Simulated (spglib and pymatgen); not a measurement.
```cif
data_Bi8Ca4
_chemical_formula_sum 'Ca4 Bi8'
_space_group_name_H-M_alt 'Cmcm'
_space_group_IT_number 63
_space_group_name_Hall '-C 2c 2'
_cell_length_a 4.77822
_cell_length_b 17.24067
_cell_length_c 4.55919
_cell_angle_alpha 90.000
_cell_angle_beta 90.000
_cell_angle_gamma 90.000
loop_
_space_group_symop_operation_xyz
  'x, y, z'
  '-x, -y, -z'
  '-x, -y, z+1/2'
  'x, y, -z+1/2'
  'x, -y, -z'
  '-x, y, z'
  '-x, y, -z+1/2'
  'x, -y, z+1/2'
  'x+1/2, y+1/2, z'
  '-x+1/2, -y+1/2, -z'
  '-x+1/2, -y+1/2, z+1/2'
  'x+1/2, y+1/2, -z+1/2'
  'x+1/2, -y+1/2, -z'
  '-x+1/2, y+1/2, z'
  '-x+1/2, y+1/2, -z+1/2'
  'x+1/2, -y+1/2, z+1/2'
loop_
_atom_site_label
_atom_site_type_symbol
_atom_site_symmetry_multiplicity
_atom_site_Wyckoff_symbol
_atom_site_fract_x
_atom_site_fract_y
_atom_site_fract_z
_atom_site_occupancy
Ca1 Ca 4 c 0.00000 0.10147 0.75000 1
Bi1 Bi 4 c 0.00000 0.56380 0.25000 1
Bi2 Bi 4 c 0.00000 0.25585 0.25000 1
```

Task: How many optical modes are there at Γ, of which symmetry, and which show in IR and Raman spectra?

Result: Point group mmm, 6 atoms in the primitive cell, 18 modes. Γ = 3Ag + 3B1g + 3B3g + 3B1u + 3B2u + 3B3u. Acoustic: B1u + B2u + B3u. IR active: 2B1u + 2B2u + 2B3u. Raman active: 3Ag + 3B1g + 3B3g. Silent: none. (Labels as in phonopy's character tables, standard setting.)

The structure is the DFT-relaxed one (GGA, GGA+U or r2SCAN) of Materials Project entry mp-1077466. Analysis: spglib and pymatgen, 0.01 Å.
